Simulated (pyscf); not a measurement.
Thermochemistry of product channels of GeH₂ [singlet] + H₃Si–SiH₃ on the singlet surface, in kcal/mol, from ωB97M-D3(BJ)/def2-TZVP energies (ideal gas, 1 atm, RRHO with modes under 100 cm⁻¹ raised to 100, one conformer, R ln 2 for rigid chiral ones). Single points on ωB97X-D3(BJ)/def2-SVP structures (PySCF, gas phase).

```csv
products,ΔE,ΔH(298 K),ΔG(298 K),ΔG(900 K)
H₂Si=GeH₂ + SiH₄,+3.7,+4.6,+4.8,+5.1
H₃Si–GeH₃ + SiH₂ [singlet],+13.4,+13.2,+12.8,+11.9
H₃Si–SiH=GeH₂ + H₂,+5.1,+5.1,+6.2,+6.7
GeH₄ + H₂Si=SiH₂,+12.1,+12.7,+13.4,+14.9
GeH₄ + :HSi–SiH₃ [singlet],+15.8,+16.1,+15.6,+14.6
H₃Si–GeH: [singlet] + SiH₄,-4.2,-3.4,-4.0,-4.8
```

These are energies of the channels, which say nothing of barriers. H₃Si–SiH=GeH₂ lies 9.4 kcal/mol over its isomer H₃Si–Ge:–SiH₃ [singlet], and others may lie lower still (electronic energy, ωB97M-D3(BJ)). H₂Si=GeH₂ may be a fragile minimum: a first optimisation, from another start, lost the drawn bonds. H₃Si–SiH=GeH₂ may be a fragile minimum: a first optimisation, from another start, lost the drawn bonds. Elements up to Kr have no core potential and no relativistic terms here.
